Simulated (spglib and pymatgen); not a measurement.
The cell below is in an arbitrary setting: basis, origin, orientation and order of atoms are not standard.

```yaml
crystal:
  lattice:
    - [3.22364, 5.71298, 4.26801]
    - [3.31074, -7.08872, -0.18695]
    - [3.48713, 6.04213, -3.54660]
  atoms:
    - { symbol: C, position: [0.01362, 0.19652, 0.07900] }
    - { symbol: C, position: [0.01362, 0.69652, 0.07900] }
    - { symbol: C, position: [0.01362, 0.69652, 0.57900] }
    - { symbol: C, position: [0.51362, 0.69652, 0.07900] }
    - { symbol: Mo, position: [0.93567, 0.36857, 0.40695] }
    - { symbol: Mo, position: [0.93567, 0.77447, 0.40695] }
    - { symbol: Mo, position: [0.34157, 0.77447, 0.00105] }
    - { symbol: Mo, position: [0.68567, 0.02447, 0.15695] }
    - { symbol: Mo, position: [0.93567, 0.36857, 0.00105] }
    - { symbol: Mo, position: [0.68567, 0.61857, 0.15695] }
    - { symbol: Mo, position: [0.34157, 0.36857, 0.00105] }
    - { symbol: Mo, position: [0.34157, 0.77447, 0.40695] }
    - { symbol: Mo, position: [0.09157, 0.02447, 0.15695] }
    - { symbol: Mo, position: [0.09157, 0.02447, 0.75105] }
    - { symbol: Mo, position: [0.68567, 0.61857, 0.75105] }
    - { symbol: Mo, position: [0.09157, 0.61857, 0.75105] }
    - { symbol: Ni, position: [0.72191, 0.32139, 0.78729] }
    - { symbol: Ni, position: [0.38875, 0.98823, 0.78729] }
    - { symbol: Ni, position: [0.51362, 0.19652, 0.57900] }
    - { symbol: Ni, position: [0.30533, 0.07165, 0.37071] }
    - { symbol: Ni, position: [0.51362, 0.19652, 0.07900] }
    - { symbol: Ni, position: [0.51362, 0.69652, 0.57900] }
    - { symbol: Ni, position: [0.72191, 0.98823, 0.78729] }
    - { symbol: Ni, position: [0.30533, 0.40481, 0.37071] }
    - { symbol: Ni, position: [0.63849, 0.40481, 0.37071] }
    - { symbol: Ni, position: [0.72191, 0.98823, 0.45413] }
    - { symbol: Ni, position: [0.30533, 0.40481, 0.70387] }
    - { symbol: Ni, position: [0.01362, 0.19652, 0.57900] }
```

### Question
Reduce this cell to its standard setting and name the space group.

### Answer
Cubic, point group m-3m, Pearson symbol cF112; the primitive cell holds 28 atoms. Sites, in one of the equivalent choices of origin:

Space group Fd-3m, origin choice 1 (No. 227); a = b = c = 11.0676 Å, α = β = γ = 90.00°

| atom | site | symmetry | x | y | z |
|---|---|---|---|---|---|
| Ni | 32e | .3m | 0.4167 | 0.4167 | 0.4167 |
| Ni | 16d | .-3m | 0.6250 | 0.6250 | 0.6250 |
| Mo | 48f | 2.mm | 0.0000 | 0.0000 | 0.2029 |
| C | 16c | .-3m | 0.1250 | 0.1250 | 0.1250 |

Coordinates from mp-569179 of the Materials Project (computed, not measured). Analysis: spglib and pymatgen, 0.01 Å.
